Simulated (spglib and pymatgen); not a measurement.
## LaIr₅ in P6/mmm

```cif
data_Ir5La
_chemical_formula_sum 'La1 Ir5'
_space_group_name_H-M_alt 'P6/mmm'
_space_group_IT_number 191
_space_group_name_Hall '-P 6 2'
_cell_length_a 5.39074
_cell_length_b 5.39074
_cell_length_c 4.33099
_cell_angle_alpha 90.000
_cell_angle_beta 90.000
_cell_angle_gamma 120.000
loop_
_atom_site_label
_atom_site_type_symbol
_atom_site_symmetry_multiplicity
_atom_site_Wyckoff_symbol
_atom_site_fract_x
_atom_site_fract_y
_atom_site_fract_z
_atom_site_occupancy
La1 La 1 a 0.00000 0.00000 0.00000 1
Ir1 Ir 2 c 0.33333 0.66667 0.00000 1
Ir2 Ir 3 g 0.50000 0.50000 0.50000 1
```

### Question
How many optical modes are there at Γ, of which symmetry, and which show in IR and Raman spectra?

### Answer
Point group 6/mmm, 6 atoms in the primitive cell, 18 modes. Γ = B1g + E2g + 3A2u + B1u + B2u + 4E1u + E2u. Acoustic: A2u + E1u. IR active: 2A2u + 3E1u. Raman active: E2g. Silent: B1g + B1u + B2u + E2u. (Labels as in phonopy's character tables, standard setting.)

The structure is the DFT-relaxed one (GGA, GGA+U or r2SCAN) of Materials Project entry mp-1384. (spglib and pymatgen; tolerance 0.01 Å.)
